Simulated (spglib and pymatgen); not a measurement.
Space group R3m, hexagonal axes (No. 160); a = b = 4.922 Å, c = 24.092 Å, α = β = 90.00°, γ = 120.00°

```csv
atom,site,symmetry,x,y,z
Pr,3a,3m,0.0000,0.0000,0.0005
Mg,3a,3m,0.0000,0.0000,0.4994
Mg,3a,3m,0.0000,0.0000,0.1292
Mg,3a,3m,0.0000,0.0000,0.6195
Ni,9b,.m,0.0021,0.5010,0.0655
Ni,9b,.m,0.3291,0.1645,0.2268
Ni,3a,3m,0.0000,0.0000,0.8129
Ni,3a,3m,0.0000,0.0000,0.3119
```

Problem. Decompose the zone-centre vibrations into irreducible representations and say which are IR or Raman active.

Solution. Point group 3m, 12 atoms in the primitive cell, 36 modes. Γ = 10A1 + 2A2 + 12E. Acoustic: A1 + E. IR active: 9A1 + 11E. Raman active: 9A1 + 11E. Silent: 2A2. (Labels as in phonopy's character tables, standard setting.)

Coordinates from mp-1219993 of the Materials Project (computed, not measured). Analysis: spglib and pymatgen, 0.01 Å.
